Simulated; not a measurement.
# Stack of Nb2NO2 MXene under W2CCl2 MXene, unshifted in a perpendicular field, part 3 of 3

Wanted: the out-of-plane response of the stack of Nb2NO2 MXene under W2CCl2 MXene, unshifted. A positive field points along +c.

Plane-wave DFT, PBE-D3(BJ), built-in PAW.

So far. Step 7 (Atoms held, field -0.3 V/Å): The dipole is -0.142 e·Å, -0.209 e·Å from its value without field. Step 8 (Response, atoms held): The induced dipole is that of a conductor 14.36 Å thick.

## 9. The same run with other settings: accuracy = "high"

This step: plane-wave DFT, PBE-D3(BJ), built-in PAW.

A run with a changed input: it repeats the earlier run at 0.1 V/Å with accuracy to high.

input.yaml reads:

```yaml
crystal:
  lattice:
    - [3.1849561213, 0.0, 0.0]
    - [-1.5924780606, 2.758252911, 0.0]
    - [0.0, 0.0, 30.9723058614]
  atoms:
    - { symbol: O, position: [0.3333333333, 0.6666666667, 0.2905821749] }
    - { symbol: Nb, position: [0.6666666667, 0.3333333333, 0.3242572296] }
    - { symbol: "N", position: [0.0, 0.0, 0.3623411425] }
    - { symbol: Nb, position: [0.3333333333, 0.6666666667, 0.4003424365] }
    - { symbol: O, position: [0.6666666667, 0.3333333333, 0.4346978574] }
    - { symbol: Cl, position: [0.3333333333, 0.6666666667, 0.5222633409] }
    - { symbol: W, position: [0.6666666667, 0.3333333333, 0.5825616716] }
    - { symbol: C, position: [0.0, 0.0, 0.6155846779] }
    - { symbol: W, position: [0.3333333333, 0.6666666667, 0.647898972] }
    - { symbol: Cl, position: [0.6666666667, 0.3333333333, 0.7094178251] }
kpoints:
  mp_grid: { grid: [18, 18, 1] }
  band_path:
    path: [[0, 0, 0], [0.5, 0, 0], [0.33333333, 0.33333333, 0], [0, 0, 0]]
    npoints: 16
hamiltonian:
  xc: pbe
  dispersion: d3bj
scf:
  occupations: { method: fermi_dirac, width: 0.02585 }
  convergence: { dr2_threshold: 1.0e-10 }
efield:
  axis: 3
  dipole_correction: true
  ramp_position: 0.9587
  ramp_width: 0.0943
  amplitude: 0.1
output:
  write_potential: true
  write_density: true
  volumetric_format: npy
accuracy: high
```

Started as:

```console
dft run input.yaml --threads 4 --pin off --max-ram 6144MiB --backend cpu --events-out ev --progress --plain --runs-dir out
```

Numbers of over 12 decimals in the logs are rounded to 6 here.

Log:

```text
[...]
Crystal: 10 atoms, lattice volume = 272.089 Å³
Basis set: ecut = 420 eV, 5359 PW (Γ)
Bands: 55, of which v1, the nominal top of the filled ones, is band 45 counted from 1 (44 counted from 0)
Symmetry: 6 space group operations
[...]
k-points: 37 of 324 (time reversal used)
[...]
SCF iter   1: F=—  HF=-33823.290363 eV  |F-HF|=—  |Δ(HF+E_count)|=         —  Δρ=1.12e-1  dr2=5.58e1  ethr=3.10e-3  p=0.072 e·Å  D=4.80e-2 V/Å  ΔV_dip=-1.49 eV  dr2_dipole=1.17e0  V_vac-E_F(+/−)=6.49/5.23 eV  ⟨swp⟩=9.2  Hψ=10386  notcnv=0  defer=1
[...]
SCF iter  16: F=-33810.793723 eV  HF=-33810.793723 eV  |F-HF|=6.55e-11  |Δ(HF+E_count)|=  1.46e-11  Δρ=5.56e-8  dr2=9.70e-12  ethr=1.00e-12  p=0.137 e·Å  D=9.12e-2 V/Å  ΔV_dip=-2.82 eV  dr2_dipole=1.58e-14  V_vac-E_F(+/−)=4.84/4.91 eV  ⟨swp⟩=14.9  Hψ=7198  notcnv=0
SCF 1 converged in 16 iterations: F = -33810.793723 eV  dr2 = 9.70e-12
[...]
SCF converged after 16 iterations
Free energy (F): -33810.793723 eV
[...]
Internal energy: -33810.780880 eV  (E = F + TS)
E sigma→0 (E₀):  -33810.787301 eV
Entropy (-TS):   -0.012843 eV (-1.284 meV/atom)
Fermi energy:    4.835874 eV
Dipole field:    D = 0.091170 V/Å  (p = 0.137088 e·Å, saw-weighted, corrected)
Work function:   not extracted (applied field tilts the vacuum); planar V_es + V_field profile in the machine report
[...]
--- Band table (eV; the first three rows and the last of 37) ---
  k-point 0: bands = [... 41 lower, 1.7327, 3.5508, 3.5508, 3.5827, 4.7603, 5.0075, 5.0075, 5.7948, ... 6 higher]
  k-point 1: bands = [... 41 lower, 1.9825, 3.5945, 3.6320, 3.6940, 4.6977, 4.8684, 5.0135, 5.9152, ... 6 higher]
  k-point 2: bands = [... 41 lower, 2.2442, 3.6085, 3.6871, 4.0245, 4.6199, 4.6991, 5.0358, 5.9669, ... 6 higher]
  k-point 36: bands = [... 41 lower, 3.0058, 3.0289, 4.8150, 4.8225, 4.8433, 5.7507, 5.9459, 6.0070, ... 6 higher]
```

Wall time 27 s (4 threads of Intel Xeon Platinum 8375C at 2.90GHz (Ice Lake), shared host); peak memory 1.3 GiB.

This step gave:

- energy at zero smearing: -33810.7873 eV
- dipole along the normal: 0.1371 e·Å

The electronic bands at the labelled points (eV, zero at the Fermi level):

```tsv
point	band 41	band 42	band 43	band 44	band 45	band 46	band 47	band 48
Γ	-3.10	-3.10	-1.28	-1.28	-1.25	-0.08	0.17	0.17
halfway	-3.48	-1.73	-1.47	-1.19	-0.25	0.09	0.44	0.52
M	-3.55	-1.72	0.01	0.51	0.71	1.01	1.04	1.22
halfway	-3.56	-1.11	-1.06	-0.42	0.65	0.76	0.88	1.31
K	-2.15	-1.83	-1.81	-0.02	-0.01	0.01	0.91	1.11
halfway	-3.41	-2.49	-1.06	-0.44	-0.30	0.14	0.15	1.12
Γ	-3.10	-3.10	-1.28	-1.28	-1.25	-0.08	0.17	0.17
```

```tsv
quantity	this run	earlier run	difference
dipole along the normal (e·Å)	0.1371	0.1371	-3.2e-7
```

The dipole moves by under 0.5 % or 5e-5 e·Å.

Of the bands kept, 5 cross the Fermi level on this path.

## 10. A changed input

Another changed input: it repeats the earlier run at 0.1 V/Å with scf.occupations.method from fermi_dirac to cold, scf.occupations.width from 0.02585 to 0.3 and scf.algorithm to direct_min.

Changes to input.yaml since step 9:

```diff
@@ -25,4 +25,5 @@
 scf:
-  occupations: { method: fermi_dirac, width: 0.02585 }
+  occupations: { method: cold, width: 0.3 }
   convergence: { dr2_threshold: 1.0e-10 }
+  algorithm: direct_min
 efield:
@@ -37,2 +38 @@
   volumetric_format: npy
-accuracy: high
```

Log:

```text
[...]
Crystal: 10 atoms, lattice volume = 272.089 Å³
Basis set: ecut = 420 eV, 5359 PW (Γ)
Bands: 55, of which v1, the nominal top of the filled ones, is band 45 counted from 1 (44 counted from 0)
Symmetry: 6 space group operations
[...]
k-points: 37 of 324 (time reversal used)
[...]
SCF iter  10: F=—  HF=-33810.900202 eV  |F-HF|=—  |Δ(HF+E_count)|=   3.07e-8  Δρ=8.65e-7  dr2=2.41e-9  ethr=2.99e-10  p=0.136 e·Å  D=9.03e-2 V/Å  ΔV_dip=-2.80 eV  dr2_dipole=1.04e-11  V_vac-E_F(+/−)=4.84/4.89 eV  ⟨swp⟩=6.0  Hψ=4604  notcnv=0
[...]
iteration 11: the input's own smearing fills from here on; a Gaussian of 0.3 eV has filled iterations ahead of it
SCF iter  11: F=—  HF=-33810.798285 eV  |F-HF|=—  |Δ(HF+E_count)|=         —  Δρ=3.84e-4  dr2=3.00e-3  ethr=2.71e-12  p=0.136 e·Å  D=9.03e-2 V/Å  ΔV_dip=-2.80 eV  dr2_dipole=1.32e-3  V_vac-E_F(+/−)=4.83/4.88 eV  ⟨swp⟩=4.8  Hψ=4908  notcnv=0
[...]
SCF iter  18: F=-33810.798187 eV  HF=-33810.798187 eV  |F-HF|=3.42e-10  |Δ(HF+E_count)|=   4.59e-9  S|Δr|=    0.00e0  Δρ=9.52e-8  dr2=5.63e-11  ethr=1.61e-12 (applied; sched 1.00e-12)  p=0.136 e·Å  D=9.06e-2 V/Å  ΔV_dip=-2.81 eV  dr2_dipole=6.28e-12  V_vac-E_F(+/−)=4.83/4.89 eV  ⟨swp⟩=2.0  Hψ=3751  notcnv=0
SCF 1 converged in 18 iterations: F = -33810.798187 eV  dr2 = 5.63e-11
[...]
SCF converged after 18 iterations
Stability not checked: this state was not tested for a lower state beside it, because cold or Methfessel-Paxton smearing, or corrected tetrahedra, fill the levels in a way that the test cannot read (fill_not_monotonic; see scf.lower_state_search)
Free energy (F): -33810.798187 eV
[...]
Internal energy: -33810.761123 eV  (E = F + TS)
E sigma→0 (E₀):  -33810.785832 eV
Entropy (-TS):   -0.037064 eV (-3.706 meV/atom)
Fermi energy:    4.845258 eV
Step filling:    the computed levels leave a gap of 0.0110 eV = 0.0 smearing widths at the electron count; against every level under it full and every level over it empty, smearing changes F+E_penalty+E_count by -11.599 meV and its σ→0 estimate by +0.756 meV
Dipole field:    D = 0.090629 V/Å  (p = 0.136275 e·Å, saw-weighted, corrected)
Work function:   not extracted (applied field tilts the vacuum); planar V_es + V_field profile in the machine report
[...]
--- Band table (eV; the first three rows and the last of 37) ---
  k-point 0: bands = [... 41 lower, 1.7469, 3.5395, 3.5395, 3.6008, 4.7485, 5.0295, 5.0295, 5.8142, ... 6 higher]
  k-point 1: bands = [... 41 lower, 2.0017, 3.6107, 3.6226, 3.6826, 4.6863, 4.8897, 5.0357, 5.9366, ... 6 higher]
  k-point 2: bands = [... 41 lower, 2.2648, 3.6255, 3.6771, 4.0131, 4.6345, 4.6940, 5.0584, 5.9878, ... 6 higher]
  k-point 36: bands = [... 41 lower, 3.0285, 3.0507, 4.8035, 4.8115, 4.8328, 5.7692, 5.9676, 6.0283, ... 6 higher]
```

Wall time 1.8 min (4 threads); peak memory 1.7 GiB.

```tsv
quantity	this run	earlier run	difference
dipole along the normal (e·Å)	0.1363	0.1371	-8.1e-4
```

It moves by -0.000814 e·Å.

The change shows in the results, which are not taken further.

## 11. What came out

```json
{"gap without field": "none", "work function, upper face": "4.21 eV", "step between the vacuum levels": "-1.39 eV", "equivalent conductor thickness, atoms held": "14.4 Å"}
```

What this shows: The induced dipole equals that of a perfect conductor 14.36 Å thick, while the outer atoms lie 12.97 Å apart. The two faces differ: the vacuum level above lies 1.39 eV lower than the one below. There is no gap over 0.03 eV, with or without the field. The first relaxation ran with spin and lost its moment, and the later runs have none; other magnetic states were not tried. Spin-orbit coupling is left out, which matters for the bands of elements this heavy. The MXene's terminations sit over the metal atoms of its far layer; the site over carbon or nitrogen, which some compounds prefer, was not run.

[Logs are printed without paths, hosts, clocks, repeated set-up lines and the standing remarks that a program may print on its own settings, such as how far it seeks lower states.]

[Hosts, paths, dates, database ids (printed as entryN), source tags and the programs' standing remarks are cut or masked in the printed files.]

[Maps of the electrostatic potential energy from the program leave out the sawtooth potential of an applied field or a dipole correction, so their vacuum need not be flat; planar profiles and work functions include it.]
